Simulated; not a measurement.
DFT, PBE, plane waves, the program's default PAW files: InSnCl3, atoms displaced (from the phase in space group 148, mp-998567) (Cl6In2Sn2), 10 atoms. Basis and mesh were picked for this test and aren't claimed converged.

```yaml
cell: 8.13, 8.13, 8.13 Å; 58.7, 58.7, 58.7°
distance_to_the_nearest_atom: 2.59 to 3.18 Å
task: single point
k mesh: 4×4×4
hamiltonian.xc: pbe
kind_of_files: paw
scf.occupations.method: fermi_dirac
scf.occupations.width: 0.05 eV
output.forces: true
binding of workers (--pin): off
k-point pools (--kpoint-pools): 1
memory maximum (--max-ram): 8GiB
accuracy: medium (default)
basis.precision: auto (default)
basis.xc_grid: 2 (default)
scf.mixing.algorithm: auto (default)
scf.mixing.preconditioner: auto (default)
scf.convergence.dr2_threshold: 3.6928e-07 (default)
scf.lower_state_search: light (default)
k-points after symmetry: 36
bands_at_the_start: 58
electrons: 96
plane waves at Γ: 7223
cutoff (eV): 420
FFT grid: 60×60×60
symmetry_operations: 1
```

One run each.

All on 4 threads. Base settings, kept where nothing else is said: scf.eigensolver.kind = auto (default), scf.eigensolver.mixed_precision = false (default), scf.eigensolver.cushion = auto (default), scf.eigensolver.full_accuracy = false (default), scf.algorithm = auto (default) (scf.eigensolver.max_subspace_factor, scf.eigensolver.real_solve not set). The settings tried:
- scf.eigensolver.mixed_precision = true
- scf.eigensolver.kind = davidson, scf.eigensolver.cushion = true
- scf.eigensolver.kind = davidson, scf.eigensolver.max_subspace_factor = 2
- scf.eigensolver.kind = davidson, scf.eigensolver.mixed_precision = true
- scf.eigensolver.kind = davidson, scf.eigensolver.max_subspace_factor = 6
- scf.eigensolver.real_solve = false
- the base settings
- scf.eigensolver.full_accuracy = true
- scf.algorithm = direct_min
- scf.algorithm = density_mixing
- scf.eigensolver.kind = davidson

Which settings need the fewest applications of H to a band, which the most, and do any fail to converge?

Fewest applications of H to a band, with those close behind: scf.eigensolver.real_solve = false (31886); the base settings (31978); scf.algorithm = density_mixing (31978). Most among those that reach the base run's result: scf.algorithm = direct_min (109000). All converged.

| setting | applications of H to a band | SCF iterations (all cycles of the run, searches included) | end |
|---|---|---|---|
| scf.eigensolver.real_solve = false | 31886 | 7 | converged |
| the base settings | 31978 | 7 | converged |
| scf.algorithm = density_mixing | 31978 | 7 | converged |
| scf.eigensolver.kind = davidson, scf.eigensolver.mixed_precision = true | 45596 | 7 | converged |
| scf.eigensolver.mixed_precision = true | 45596 | 7 | converged |
| scf.eigensolver.kind = davidson | 45855 | 7 | converged |
| scf.eigensolver.kind = davidson, scf.eigensolver.cushion = true | 48057 | 7 | converged |
| scf.eigensolver.kind = davidson, scf.eigensolver.max_subspace_factor = 6 | 49124 | 7 | converged |
| scf.eigensolver.kind = davidson, scf.eigensolver.max_subspace_factor = 2 | 59877 | 7 | converged |
| scf.eigensolver.full_accuracy = true | 72715 | 6 | converged |
| scf.algorithm = direct_min | 109000 | 7 | converged |

An iteration's cost differs between solvers, so these counts don't give the time.

Keys are those of the program.
